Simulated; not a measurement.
Job for the program: R-revPBE/def2-TZVPPD on CH2O (SMILES C=O). Files ending in .json are basis or fitting sets from the Basis Set Exchange.

Input for the program:
```yaml
crystal:
  periodic: [false, false, false]
  atoms:
    - {symbol: C, position_ang: [0.00005717, 0.24875205, -0.40850760]}
    - {symbol: O, position_ang: [0.36276737, 1.05362827, 0.40490055]}
    - {symbol: H, position_ang: [-0.20543966, -0.80291431, -0.13468007]}
    - {symbol: H, position_ang: [-0.14662898, 0.51995228, -1.47122745]}
basis:
  gaussian:
    orbitals: def2-TZVPPD.json
hamiltonian:
  xc: {name: revPBE}
scf: {lower_state_search: off}
```

Program output:

```
WARN dft: RAYON_NUM_THREADS=1 ignored (pool sized by the plan → 1); use --threads N
Functional definition: revPBE
these checks for a lower state are left out or cut short: stability, starts, cluster_reference, orbital_swaps, neighbouring_geometries, increment
integrals: 0.02 GiB planned
476 factors; their error is unknown
mean field: 0.22 GiB planned
mean field evaluation 1: about -3112.4358 eV, gradient 4.5e1 eV
mean field evaluation 2: about -3097.9321 eV, gradient 9.6e1 eV
mean field evaluation 4: about -3116.2479 eV, gradient 4.6e0 eV
mean field evaluation 8: about -3116.2938 eV, gradient 2.0e-2 eV
mean field evaluation 16: about -3116.2797 eV, gradient 1.2e-5 eV
mean field -3116.27968579 eV, -114.5211661624 hartree, gradient 6.6e-7 eV, S^2 0.000000; 0 other end points of the search recorded, 0 dependent functions left out
reference -3116.27973464 eV, -114.5211679578 hartree; 8, 8 occupied and 103, 103 virtual orbitals, 476 factors
Total energy: -3116.27973464 eV, -114.5211679578 hartree
Checks for a lower state left out: stability, starts, cluster_reference, orbital_swaps, neighbouring_geometries, increment
```

The calculation finished and met its thresholds.

Cost: very roughly 0.6 core-seconds.
